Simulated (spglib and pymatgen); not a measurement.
Simulated powder pattern, Cu Kα1, λ = 1.54056 Å (kinematic, ideal powder, no thermal factors, no anomalous dispersion; the 14 strongest lines at most, above 1 %, up to 2θ = 90°):

```csv
2θ (°),I/Imax (%)
21.58,20
30.50,48
30.65,100
30.83,99
30.90,48
43.97,53
44.10,28
54.30,16
54.42,18
54.57,21
54.69,21
55.02,23
63.83,15
64.24,15
```

Task: Pick the candidate that matches the pattern.
A. Sr2GdMoO6, P2₁/c (No. 14), a = 5.8982 Å, b = 5.9822 Å, c = 10.1552 Å, α = γ = 90.00°, β = 124.81°
B. Sr2GdRuO6, P2₁/c (No. 14), a = 5.7837 Å, b = 5.8566 Å, c = 10.0029 Å, α = γ = 90.00°, β = 124.86°
C. Sr2GdReO6, Fm-3m (No. 225), a = b = c = 8.4079 Å, α = β = γ = 90.00°

Result: B, Sr2GdRuO6, P2₁/c (No. 14), a = 5.7837 Å, b = 5.8566 Å, c = 10.0029 Å, α = γ = 90.00°, β = 124.86°

Other candidates: Sr2GdMoO6, DFT-relaxed, Materials Project mp-1105454; Sr2GdReO6, DFT-relaxed, Materials Project mp-13936.

Coordinates from mp-16796 of the Materials Project (computed, not measured). Worked out with spglib and pymatgen to 0.01 Å.
